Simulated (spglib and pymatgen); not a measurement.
```cif
data_Cr2Ge6Sm2
_chemical_formula_sum 'Sm2 Cr2 Ge6'
_space_group_name_H-M_alt 'P63/mmc'
_space_group_IT_number 194
_space_group_name_Hall '-P 6c 2c'
_cell_length_a 6.13334
_cell_length_b 6.13334
_cell_length_c 5.71397
_cell_angle_alpha 90.000
_cell_angle_beta 90.000
_cell_angle_gamma 120.000
loop_
_atom_site_label
_atom_site_type_symbol
_atom_site_symmetry_multiplicity
_atom_site_Wyckoff_symbol
_atom_site_fract_x
_atom_site_fract_y
_atom_site_fract_z
_atom_site_occupancy
Sm1 Sm 2 d 0.66667 0.33333 0.25000 1
Cr1 Cr 2 a 0.00000 0.00000 0.00000 1
Ge1 Ge 6 h 0.19238 0.38477 0.25000 1
```

Question: Decompose the zone-centre vibrations into irreducible representations and say which are IR or Raman active.

Answer: Point group 6/mmm, 10 atoms in the primitive cell, 30 modes. Γ = A1g + A2g + 2B1g + E1g + 3E2g + 3A2u + B1u + 2B2u + 4E1u + 2E2u. Acoustic: A2u + E1u. IR active: 2A2u + 3E1u. Raman active: A1g + E1g + 3E2g. Silent: A2g + 2B1g + B1u + 2B2u + 2E2u. (Labels as in phonopy's character tables, standard setting.)

Question: State what symmetry allows for the dielectric, piezoelectric and elastic tensors.

Answer: 
| Item | Result |
|---|---|
| Point group | 6/mmm |
| Centre of inversion | yes |
| Chiral (Sohncke) group | no |
| Spontaneous polarisation | forbidden |
| Dielectric tensor | 2 independent; non-zero ε11, ε22, ε33 |
| Piezoelectric tensor | all zero |
| Elastic tensor | 5 independent; non-zero C11, C12, C13, C22, C23, C33, C44, C55, C66 |

(Cartesian frame: a along x, b in the xy plane; Voigt indices.)

The structure is the DFT-relaxed one (GGA, GGA+U or r2SCAN) of Materials Project entry mp-13009. (spglib and pymatgen; tolerance 0.01 Å.)
